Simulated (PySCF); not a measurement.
Gas-phase reaction: 2 GaCl2 + 3 Br2 = 2 GaBr3 + 4 Cl

Method: PySCF energies plus ideal-gas RRHO corrections (1 bar). † marks an energy on the PBE0/def2-TZVP geometry and frequencies; other levels use their own. CCSD(T) freezes the core. Open shells (unrestricted): GaCl2 (multiplicity 2), Cl (multiplicity 2, electronic degeneracy 6); the rest are closed-shell singlets. Spin-orbit splitting is ignored; it lowers the true energy and changes the entropy of Cl. B3LYP is the form with VWN-RPA correlation. Br, Ga: all electrons, no relativistic terms. GaCl2: computed as isolated molecules; such fragments, hydroxides, amides, oligomers or adducts are transient or little studied in the gas. CCSD(T) isn't extrapolated to the basis-set limit; its ΔH°(298 K) is -65.3 kJ in def2-SVP and 8.0 kJ in def2-TZVPP. The harmonic model lacks anharmonicity and excited electronic states, which grow with temperature; levels with a mode under 35 cm⁻¹ are left out. Soft modes under 120 cm⁻¹ make the harmonic entropy rough for GaCl2, GaBr3.

```csv
level,"ΔE electronic, kJ","ΔH°(298 K), kJ","ΔS°(298 K), J/K","ΔG°(1800 K), kJ"
B3LYP/def2-TZVP†,103,108,53,-27
CCSD(T)/def2-SVP†,-70,-65,53,-201
PBE/def2-SVP,162,168,51,36
PBE/def2-TZVP†,180,185,53,50
ωB97M-V/def2-TZVP†,96,100,53,-35
```
ΔH° is lowest at CCSD(T)/def2-SVP† and highest at PBE/def2-TZVP†. No reference value is set beside these.
